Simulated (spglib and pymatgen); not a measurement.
Space group P2₁/c (No. 14); a = 7.002 Å, b = 6.552 Å, c = 12.858 Å, α = 90.00°, β = 92.86°, γ = 90.00°

| atom | site | symmetry | x | y | z |
|---|---|---|---|---|---|
| Li | 4e | 1 | 0.1492 | 0.0208 | 0.3676 |
| Ga | 4e | 1 | 0.2986 | 0.3267 | 0.1020 |
| Cl | 4e | 1 | 0.3110 | 0.3174 | 0.4501 |
| Cl | 4e | 1 | 0.1855 | 0.6350 | 0.0674 |
| Cl | 4e | 1 | 0.0697 | 0.1867 | 0.1903 |
| Cl | 4e | 1 | 0.5687 | 0.3244 | 0.1919 |

Task: Compute the powder pattern for Mo Kα radiation (λ = 0.71073 Å).

Result: Simulated powder pattern, Mo Kα, λ = 0.71073 Å (kinematic, ideal powder, no thermal factors, no anomalous dispersion; the 30 strongest lines at most, above 1 %, up to 2θ = 45°):

| 2θ (°) | I/Imax (%) | hkl |
|---|---|---|
| 6.98 | 53 | (011) |
| 8.40 | 40 | (-1 0 2) |
| 8.52 | 100 | (110) |
| 8.83 | 56 | (102) |
| 8.89 | 84 | (012) |
| 10.46 | 26 | (-1 1 2) |
| 11.67 | 22 | (200) |
| 12.45 | 55 | (020) |
| 12.58 | 81 | (-1 1 3) |
| 13.01 | 24 | (-2 0 2)+(113) |
| 13.57 | 47 | (202) |
| 14.06 | 16 | (-1 2 1) |
| 14.16 | 48 | (014) |
| 14.19 | 42 | (121) |
| 14.43 | 42 | (-2 1 2) |
| 14.94 | 29 | (212) |
| 15.57 | 13 | (114) |
| 17.97 | 12 | (-2 1 4) |
| 18.46 | 12 | (222) |
| 19.40 | 12 | (-3 1 2) |
| 21.73 | 78 | (-1 3 3) |
| 21.94 | 40 | (-2 0 6)+(321) |
| 23.80 | 44 | (216) |
| 23.98 | 39 | (323) |
| 24.29 | 43 | (410) |
| 25.31 | 13 | (-2 2 6) |
| 26.08 | 13 | (331)+(-1 2 7) |
| 32.36 | 14 | (129) |
| 32.53 | 16 | (343) |
| 33.09 | 14 | (-5 2 3) |

Structure: Materials Project mp-28341, relaxed with DFT. Worked out with spglib and pymatgen to 0.01 Å.
